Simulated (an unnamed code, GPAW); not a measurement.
# Geometry or basis: what sets the conductance of naphthalene-2,6-dithiol between two Pt chains, part 3 of 4

Wanted: T(E) of naphthalene-2,6-dithiol between two Pt chains at a relaxed geometry in two programs, beside the unrelaxed structure.

GPAW 26.7.0 and the unnamed code; unnamed-code plane waves; relaxation of the junction with the lead ends held; PAW set soft_1 (the session's first sound run).

So far, transmission at the Fermi level (one spin): step 3 (plane-wave reference (PBE)) 0.539.

## (4) GPAW, dzp

The script solves lead and junction separately, takes H and S in the orbital basis, and joins semi-infinite leads through their self-energies; the dzp basis is the working standard.

This step: GPAW LCAO, PAW setups; Landauer transmission from Green's functions with principal layers (ASE), zero bias (GPAW 26.7.0).

Input file run.py:

```python
import json
import numpy as np
from ase import Atoms
from ase.transport.calculators import TransportCalculator
from gpaw import GPAW, FermiDirac
from gpaw.lcao.tools import get_lcao_hamiltonian
from scipy.linalg import eigh

# The junction with lead layers at both ends, along the third cell vector
device = Atoms(
    ['Pt', 'Pt', 'Pt', 'Pt', 'Pt', 'Pt', 'Pt', 'Pt', 'S', 'H', 'C', 'C', 'H', 'C', 'H', 'C', 'C', 'C', 'C', 'H', 'C', 'H', 'C', 'C', 'H', 'S', 'Pt', 'Pt', 'Pt', 'Pt', 'Pt', 'Pt', 'Pt', 'Pt'],
    positions=[
        [6.42366, 4.66008, 1.20000],
        [6.42366, 4.66008, 3.60000],
        [6.42366, 4.66008, 6.00000],
        [6.42366, 4.66008, 8.40000],
        [6.42366, 4.66008, 10.80000],
        [6.42366, 4.66008, 13.20000],
        [5.22217, 5.17154, 15.19287],
        [5.77965, 4.81964, 17.52062],
        [4.56638, 4.93656, 19.31455],
        [7.35958, 4.99909, 20.56874],
        [5.22818, 4.99241, 20.93438],
        [6.57608, 5.00069, 21.32804],
        [3.16988, 5.01235, 21.64872],
        [4.21645, 5.01028, 21.95449],
        [9.08525, 5.03986, 22.36084],
        [6.93415, 5.01374, 22.68888],
        [8.29790, 5.02851, 23.11627],
        [4.54762, 5.01510, 23.28365],
        [5.91144, 5.01099, 23.71099],
        [3.76023, 5.02228, 24.03908],
        [8.62903, 5.02869, 24.44547],
        [9.67555, 5.03895, 24.75124],
        [6.26951, 5.00319, 25.07183],
        [7.61743, 5.00562, 25.46567],
        [5.48599, 4.99731, 25.83107],
        [8.27914, 4.95920, 27.08578],
        [7.06582, 4.82956, 28.87921],
        [7.62238, 5.18406, 31.20670],
        [6.42366, 4.66008, 33.19799],
        [6.42366, 4.66008, 35.59799],
        [6.42366, 4.66008, 37.99799],
        [6.42366, 4.66008, 40.39799],
        [6.42366, 4.66008, 42.79799],
        [6.42366, 4.66008, 45.19799]],
    cell=[[12.84733, 0.0, 0.0], [0.0, 9.32015, 0.0], [0.0, 0.0, 46.39799]],
    pbc=True)

# One principal layer of the lead: the first 5 atoms of the device
lead = Atoms(
    ['Pt', 'Pt', 'Pt', 'Pt', 'Pt'],
    positions=[
        [6.42366, 4.66008, 1.20000],
        [6.42366, 4.66008, 3.60000],
        [6.42366, 4.66008, 6.00000],
        [6.42366, 4.66008, 8.40000],
        [6.42366, 4.66008, 10.80000]],
    cell=[[12.84733, 0.0, 0.0], [0.0, 9.32015, 0.0], [0.0, 0.0, 12.0]],
    pbc=True)

settings = dict(mode='lcao', basis='dzp', xc='PBE', h=0.2,
                occupations=FermiDirac(0.1), maxiter=250,
                mixer=dict(beta=0.1, nmaxold=8, weight=100.0),
                convergence=dict(density=0.0001))
energies = np.arange(-2, 2 + 1e-9, 0.025)
eta = 0.0001
n1, n2 = 1, 1
# k and -k transmit alike, so half of the mesh across the current serves
mesh = [(i, j) for i in range(n1) for j in range(n2) if (i, j) <= (-i % n1, -j % n2)]
weights = np.array([1 if (i, j) == (-i % n1, -j % n2) else 2 for i, j in mesh]) / (n1 * n2)


def ground_state(atoms, size, txt):
    atoms.calc = GPAW(kpts={'size': size, 'gamma': True}, symmetry={'tolerance': 1e-3}, txt=txt, **settings)
    atoms.get_potential_energy()
    return atoms.calc.get_fermi_level()


def blocks(atoms, fermi, points, nz, cells):
    """H - E_F S and S between cell 0 and the cells above it, at each point across the current."""
    kz = np.arange(nz) / nz
    calc = atoms.calc.fixed_density(kpts=[(*k, z) for k in points for z in kz], symmetry='off', txt=None)
    H, S = get_lcao_hamiltonian(calc)
    H = (H - fermi * S).reshape(len(H), len(points), nz, *S.shape[1:])
    S = S.reshape(H.shape[1:])
    phases = [np.exp(-2j * np.pi * kz * R) / nz for R in cells]
    return [(np.einsum('skzij,z->ksij', H, p), np.einsum('kzij,z->kij', S, p)) for p in phases]


def pair(a, b):
    return np.block([[a, b], [b.T.conj(), a]])


def count_channels(h, s, cells, nk=240):
    """Half the number of times that the lead's bands cross each energy, unfolded to its shortest repeat."""
    b = len(h) // cells
    bands = []
    for k in (np.arange(nk + 1) + 0.5) / nk:
        hk, sk = h[:b, :b].copy(), s[:b, :b].copy()
        for R in range(1, cells):
            phase, block = np.exp(2j * np.pi * k * R), slice(R * b, (R + 1) * b)
            hk += h[:b, block] * phase + (h[:b, block] * phase).T.conj()
            sk += s[:b, block] * phase + (s[:b, block] * phase).T.conj()
        w, u = eigh(sk)
        x = u[:, w > 1e-5] / w[w > 1e-5]**0.5  # drop near-dependent combinations
        bands.append(np.r_[eigh(x.T.conj() @ hk @ x, eigvals_only=True), [1e9] * (w <= 1e-5).sum()])
    below = np.array(bands)[:, :, None] < energies
    return (below[1:] != below[:-1]).sum((0, 1)) / 2


fermi_lead = ground_state(lead, (1, 1, 10), 'lead.txt')
fermi_device = ground_state(device, (1, 1, 2), 'device.txt')
T, channels, eigen, tail, misfit, shifts = [], [], [], 0.0, 0.0, []
for first in range(0, len(mesh), 96):
    points = [(i / n1, j / n2) for i, j in mesh[first:first + 96]]
    (H0k, S0k), (H1k, S1k), (H2k, _) = blocks(lead, fermi_lead, points, 5, range(3))
    [(Hk, Sk)] = blocks(device, fermi_device, points, 2, [0])
    tail = max(tail, abs(H2k).max())
    for H0, S0, H1, S1, H, S in zip(H0k, S0k, H1k, S1k, Hk, Sk):
        n = len(S0)
        # Shift the lead onto the potential of the device's first layer
        shift = ((H[:, 0, 0] - H0[:, 0, 0]) / S0[0, 0]).real.mean()
        shifts.append(shift)
        misfit = max(misfit, abs(H[:, :n, :n] - H0 - shift * S0).max())
        Tk, Ck, Ek = [], [], []
        for s in range(len(H)):
            t = s % len(H0)  # a lead without moments serves both spins
            h1, s1 = pair(H0[t] + shift * S0, H1[t] + shift * S1), pair(S0, S1)
            leads = dict(h1=h1, s1=s1, energies=energies, eta=eta, eta1=eta, eta2=eta)
            calc = TransportCalculator(h=H[s], s=S, eigenchannels=3, **leads)
            Tk.append(calc.get_transmission())
            Ek.append(np.sort(calc.eigenchannels_ne, axis=0)[::-1])
            Ck.append(count_channels(h1, s1, 10))
        T.append(Tk)
        channels.append(Ck)
        eigen.append(Ek)
T, channels = np.array(T), np.array(channels)
mean, open_channels = np.einsum('kse,k->se', T, weights), np.einsum('kse,k->se', channels, weights)

print(f'basis functions: device {len(S)}, principal layer {n}')
print(f'Fermi level: lead {fermi_lead:.4f} eV, device {fermi_device:.4f} eV; lead shifted by {np.mean(shifts):.4f} eV')
print(f'largest coupling past the next layer {tail:.2e} eV, largest misfit of the first layer {misfit:.3f} eV')
print('  E-E_F (eV)   ' + 'T (one spin)  channels')
for e, t, c in zip(energies, mean.T, open_channels.T):
    print(f'{e:10.3f}  ', *[f'{x:11.4e}' for x in t], *[f'{x:9.4f}' for x in c])

kT = 8.617333e-5 * 300
fine = np.linspace(energies[0], energies[-1], 4001)
both = np.exp(np.interp(fine, energies, np.log(np.maximum(mean.sum(0) * 2 / len(mean), 1e-30))))
fermi = lambda mu: 1 / (1 + np.exp(np.clip((fine - mu) / kT, -200, 200)))
slope = fermi(0) * (1 - fermi(0)) / kT
G = np.trapezoid(both * slope, fine) / 2
seebeck = -np.trapezoid(both * slope * fine, fine) / (2 * G * 300) * 1e6
print(f'conductance at 300 K: {G:.5g} G0 a cell; thermopower {seebeck:.4g} uV/K')
bias = [0.1, 0.2, 0.5, 1.0, 1.5, 2.0]
current = [38.74 * np.trapezoid(both * (fermi(V / 2) - fermi(-V / 2)), fine) for V in bias]
for V, I in zip(bias, current):
    print(f'current from the zero-bias T(E) at {V} V: {I:.5g} uA')
zero = abs(energies).argmin()
json.dump(dict(energies=energies.tolist(), T=mean.tolist(), channels=open_channels.tolist(), G=G, seebeck=seebeck,
               bias=bias, current=current, tail=tail, misfit=misfit, shift=np.mean(shifts), n_device=len(S), n_lead=n,
               fermi=[fermi_lead, fermi_device], energy=device.get_potential_energy(),
               moments=device.get_magnetic_moments().tolist(), mesh=mesh, weights=weights.tolist(),
               T_k=T[:, :, zero].tolist(), eigen=np.array(eigen[0]).tolist()), open('result.json', 'w'))
```

Launch:

```console
$ OMP_NUM_THREADS=1 OPENBLAS_NUM_THREADS=1 python run.py
```

The program printed:

```text
basis functions: device 618, principal layer 135
Fermi level: lead -4.9722 eV, device -4.5489 eV; lead shifted by -0.0037 eV
largest coupling past the next layer 8.09e-06 eV, largest misfit of the first layer 0.094 eV
  E-E_F (eV)   T (one spin)  [channel counts left out]
    -2.000    9.0199e-01
    -1.975    8.9037e-01
    -1.950    8.7848e-01
    -1.925    8.6611e-01
    -1.900    8.5292e-01
    -1.875    8.3848e-01
    -1.850    8.2222e-01
    -1.825    8.0345e-01
    -1.800    7.8133e-01
    -1.775    7.5482e-01
    -1.750    7.2275e-01
    -1.725    6.8372e-01
    -1.700    6.3614e-01
    -1.675    5.7837e-01
    -1.650    5.0937e-01
    -1.625    4.3263e-01
[...]
1.825    1.8927e-06
     1.850    1.8761e-06
     1.875    1.8734e-06
     1.900    1.8857e-06
     1.925    1.9147e-06
     1.950    1.9629e-06
     1.975    2.0336e-06
     2.000    2.1318e-06
conductance at 300 K: 0.54375 G0 a cell; thermopower 49.88 uV/K
current from the zero-bias T(E) at 0.1 V: 4.2921 uA
current from the zero-bias T(E) at 0.2 V: 8.8515 uA
current from the zero-bias T(E) at 0.5 V: 23.488 uA
current from the zero-bias T(E) at 1.0 V: 46.466 uA
current from the zero-bias T(E) at 1.5 V: 55.749 uA
current from the zero-bias T(E) at 2.0 V: 59.535 uA
```

Numbers from this step:

```
conductance                                    : 0.5437 G₀
thermopower                                    : 49.88 μV/K
largest coupling past the next principal layer : 8.09e-6 eV
largest misfit of the first principal layer    : 0.09427 eV
shift that aligns the lead                     : -0.003658 eV
basis functions of the junction                : 618
basis functions of a principal layer           : 135
transmission at the Fermi level (one spin)     : 0.4996
```

One spin. The transmission, zone mean by energy, zero at the Fermi level:

energy (eV), transmission, zone mean and a bar:
```
   -2.000      0.902 ###########################
   -1.900      0.853 ##########################
   -1.800      0.781 ########################
   -1.700      0.636 ###################
   -1.600      0.375 ###########
   -1.500      0.081 ##
   -1.400      0.015 
   -1.300      0.598 ##################
   -1.250      0.958 #############################
   -1.200      0.152 #####
   -1.100      0.054 ##
   -1.000      0.083 ###
   -0.900      0.161 #####
   -0.800      0.276 ########
   -0.700      0.355 ###########
   -0.600      0.495 ###############
   -0.500      0.681 #####################
   -0.400      0.995 ##############################
   -0.300      0.985 ##############################
   -0.200      0.704 #####################
   -0.100      0.992 ##############################
    0.000      0.500 ###############
    0.100      0.287 #########
    0.200      0.420 #############
    0.275      0.989 ##############################
    0.300      0.815 #########################
    0.400      0.060 ##
    0.500      0.012 
    0.600      0.004 
    0.700      0.001 
    0.800      0.000 
    0.900      0.000 
    1.000      0.000 
    1.100      0.000 
    1.200      0.000 
    1.300      0.000 
    1.400      0.000 
    1.500      0.000 
    1.600      0.000 
    1.700      0.000 
    1.800      0.000 
    1.900      0.000 
    2.000      0.000
```

Not self-consistent under bias; the bias window is split evenly. The current through one cell, from the zero-bias transmission by bias:

| bias (V) | current through one cell, from the zero-bias transmission (μA) |
| --- | --- |
| 0.100 | 4.29 |
| 0.200 | 8.85 |
| 0.500 | 23.5 |
| 1.000 | 46.5 |
| 1.500 | 55.7 |
| 2.000 | 59.5 |

The transmission of the three most open eigenchannels by energy, zero at the Fermi level:

| energy (eV) | channel 1 | channel 2 | channel 3 |
| --- | --- | --- | --- |
| -2.000 | 0.902 | 3.7e-4 | 8.0e-7 |
| -1.900 | 0.852 | 5.9e-4 | 1.5e-6 |
| -1.800 | 0.780 | 0.00109 | 3.6e-6 |
| -1.700 | 0.633 | 0.00264 | 1.3e-5 |
| -1.600 | 0.367 | 0.00831 | 2.3e-4 |
| -1.500 | 0.0772 | 0.00418 | 6.4e-5 |
| -1.400 | 0.0146 | 2.1e-4 | 1.9e-4 |
| -1.300 | 0.598 | 1.5e-4 | 1.1e-4 |
| -1.200 | 0.151 | 3.7e-4 | 9.4e-5 |
| -1.100 | 0.0490 | 0.00443 | 4.1e-5 |
| -1.000 | 0.0824 | 9.9e-4 | 3.1e-5 |
| -0.900 | 0.161 | 2.4e-4 | 3.0e-5 |
| -0.800 | 0.276 | 9.2e-5 | 3.1e-5 |
| -0.700 | 0.355 | 4.4e-5 | 3.6e-5 |
| -0.600 | 0.495 | 4.6e-5 | 2.5e-5 |
| -0.500 | 0.681 | 7.4e-5 | 1.7e-5 |
| -0.400 | 0.994 | 6.5e-5 | 1.3e-5 |
| -0.300 | 0.985 | 1.5e-4 | 1.3e-5 |
| -0.200 | 0.704 | 3.0e-5 | 2.4e-5 |
| -0.100 | 0.992 | 2.0e-5 | 3.0e-6 |
| 0.000 | 0.500 | 1.5e-5 | 9.3e-7 |
| 0.100 | 0.287 | 1.0e-5 | 3.8e-7 |
| 0.200 | 0.420 | 7.6e-6 | 1.8e-7 |
| 0.300 | 0.815 | 5.7e-6 | 8.9e-8 |
| 0.400 | 0.0601 | 4.0e-6 | 4.5e-8 |
| 0.500 | 0.0116 | 3.3e-6 | 2.2e-8 |
| 0.600 | 0.00365 | 2.6e-6 | 9.8e-9 |
| 0.700 | 0.00134 | 1.3e-6 | 2.0e-9 |
| 0.800 | 3.2e-4 | 0 | 0 |
| 0.900 | 1.1e-4 | 0 | 0 |
| 1.000 | 4.8e-5 | 0 | 0 |

At the Fermi level T is 0.500 against 0.539 in plane waves. Couplings past the next layer reach 8.1e-6 eV, small enough to drop; the matrix elements of the cell's first layer differ from the bulk lead's by up to 0.094 eV. That layer keeps its own values in the calculation, and only beyond it is the lead taken as perfect. The Fermi levels of lead and junction count from different zeros of potential, one for each periodic cell; with both set to zero, the small remaining shift is what aligns them. Without spin-orbit coupling, which is large for these atoms, channel counts and T are those of the scalar-relativistic bands. By hand: G = 0.5437 × 77.48 μS = 42.1 μS, a resistance of 23.7 kΩ; at 0.1 V a linear junction would pass 4.21 μA, and the integral over the bias window gives 4.29 μA. Mott's formula, S = -(π²/3)(k_B²T/e) d ln T/dE, has the prefactor 7.33 μV/K·eV at 300 K; T = 0.6382 at -0.025 eV and 0.4036 at 0.025 eV give a slope of -9.16 per eV and S = 67.1 μV/K, beside 49.9 μV/K from the thermal integral, which interpolates the same grid.

## (5) Single-zeta polarised basis

One radial function a shell plus polarisation makes the matrices smaller; the question is what that costs.

run.py: that of step 4 with these lines changed.

```diff
@@ -61,3 +61,3 @@
 
-settings = dict(mode='lcao', basis='dzp', xc='PBE', h=0.2,
+settings = dict(mode='lcao', basis='szp(dzp)', xc='PBE', h=0.2,
                 occupations=FermiDirac(0.1), maxiter=250,
```

The program printed:

```text
basis functions: device 372, principal layer 75
Fermi level: lead -5.0996 eV, device -4.8929 eV; lead shifted by -0.0031 eV
largest coupling past the next layer 8.13e-06 eV, largest misfit of the first layer 0.104 eV
  E-E_F (eV)   T (one spin)  [channel counts left out]
    -2.000    3.5883e-01
    -1.975    3.1213e-01
    -1.950    2.6178e-01
[...]
1.975    1.1124e-03
     2.000    2.0812e-04
conductance at 300 K: 0.47751 G0 a cell; thermopower 46.17 uV/K
current from the zero-bias T(E) at 0.1 V: 3.8244 uA
current from the zero-bias T(E) at 0.2 V: 8.2245 uA
current from the zero-bias T(E) at 0.5 V: 24.379 uA
current from the zero-bias T(E) at 1.0 V: 44.858 uA
current from the zero-bias T(E) at 1.5 V: 53.522 uA
current from the zero-bias T(E) at 2.0 V: 55.853 uA
```

Numbers from this step:

| Quantity | Value |
| --- | --- |
| conductance | 0.4775 G₀ |
| thermopower | 46.17 μV/K |
| largest coupling past the next principal layer | 8.13e-6 eV |
| largest misfit of the first principal layer | 0.1044 eV |
| shift that aligns the lead | -0.003147 eV |
| basis functions of the junction | 372 |
| basis functions of a principal layer | 75 |
| transmission at the Fermi level (one spin) | 0.4233 |

The conductance, 0.478 G₀, lies 12 % below that of the dzp run.

## (6) Minimal basis

The minimal basis is the cheapest rung: no second zeta and no polarisation.

run.py: that of step 5 with these lines changed.

```diff
@@ -61,3 +61,3 @@
 
-settings = dict(mode='lcao', basis='szp(dzp)', xc='PBE', h=0.2,
+settings = dict(mode='lcao', basis='sz(dzp)', xc='PBE', h=0.2,
                 occupations=FermiDirac(0.1), maxiter=250,
```

The program printed:

```text
basis functions: device 246, principal layer 60
Fermi level: lead -5.1219 eV, device -4.9788 eV; lead shifted by -0.0009 eV
largest coupling past the next layer 8.11e-06 eV, largest misfit of the first layer 0.056 eV
  E-E_F (eV)   T (one spin)  [channel counts left out]
    -2.000    1.2165e-01
    -1.975    2.7576e-01
    -1.950    4.6320e-01
[...]
1.975    6.2755e-05
     2.000    3.5539e-05
conductance at 300 K: 0.51981 G0 a cell; thermopower 36.86 uV/K
current from the zero-bias T(E) at 0.1 V: 4.1728 uA
current from the zero-bias T(E) at 0.2 V: 9.0328 uA
current from the zero-bias T(E) at 0.5 V: 25.501 uA
current from the zero-bias T(E) at 1.0 V: 42.75 uA
current from the zero-bias T(E) at 1.5 V: 47.106 uA
current from the zero-bias T(E) at 2.0 V: 48.09 uA
```

Numbers from this step:

* conductance: 0.5198 G₀
* thermopower: 36.86 μV/K
* largest coupling past the next principal layer: 8.11e-6 eV
* largest misfit of the first principal layer: 0.05580 eV
* shift that aligns the lead: -9.22e-4 eV
* basis functions of the junction: 246
* basis functions of a principal layer: 60
* transmission at the Fermi level (one spin): 0.4569

The conductance, 0.520 G₀, lies 4.4 % below that of the dzp run.

## (7) revPBE in the dzp basis: xc = "revPBE"

Back in the dzp basis, the functional changes from PBE to revPBE, to set the spread between functionals beside that between bases.

run.py: that of step 6 with these lines changed.

```diff
@@ -61,3 +61,3 @@
 
-settings = dict(mode='lcao', basis='sz(dzp)', xc='PBE', h=0.2,
+settings = dict(mode='lcao', basis='dzp', xc='revPBE', h=0.2,
                 occupations=FermiDirac(0.1), maxiter=250,
```

The program printed:

```text
basis functions: device 618, principal layer 135
Fermi level: lead -4.8746 eV, device -4.4572 eV; lead shifted by -0.0029 eV
largest coupling past the next layer 8.03e-06 eV, largest misfit of the first layer 0.101 eV
  E-E_F (eV)   T (one spin)  [channel counts left out]
    -2.000    9.0547e-01
    -1.975    8.9378e-01
    -1.950    8.8174e-01
[...]
1.975    1.8269e-06
     2.000    1.9073e-06
conductance at 300 K: 0.54271 G0 a cell; thermopower 49.04 uV/K
current from the zero-bias T(E) at 0.1 V: 4.2861 uA
current from the zero-bias T(E) at 0.2 V: 8.8585 uA
current from the zero-bias T(E) at 0.5 V: 23.6 uA
current from the zero-bias T(E) at 1.0 V: 46.47 uA
current from the zero-bias T(E) at 1.5 V: 56.021 uA
current from the zero-bias T(E) at 2.0 V: 59.981 uA
```

Numbers from this step:

- conductance: 0.5427 G₀
- thermopower: 49.04 μV/K
- largest coupling past the next principal layer: 8.03e-6 eV
- largest misfit of the first principal layer: 0.1005 eV
- shift that aligns the lead: -0.002933 eV
- basis functions of the junction: 618
- basis functions of a principal layer: 135
- transmission at the Fermi level (one spin): 0.4987

The conductance equals that of the dzp run to 0.2 %.

(Part 3 of 4 ends here.)

[Logs are printed without paths, hosts, clocks, repeated set-up lines and the standing remarks that a program may print on its own settings, such as how far it seeks lower states.]

[Hosts, paths, dates, database ids (printed as entryN), source tags and the programs' standing remarks are cut or masked in the printed files.]
